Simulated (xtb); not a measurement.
Harmonic IR lines of one isomer of CH5B3, unscaled. All values below come from GFN2-xTB (xtb).

wavenumber (cm⁻¹): 298 (w), 526 (m), 648 (vw), 696 (w), 746 (w), 790 (m), 889 (m), 929 (w), 1049 (w), 1180 (w), 1384 (w), 2569 (vs), 2712 (s), 3015 (w), 3030 (vw)

Question: Name which structure gives these lines.
A) `BB1BC1`
B) `B=BBC`
C) `BBB=C`

Answer: A, `BB1BC1`
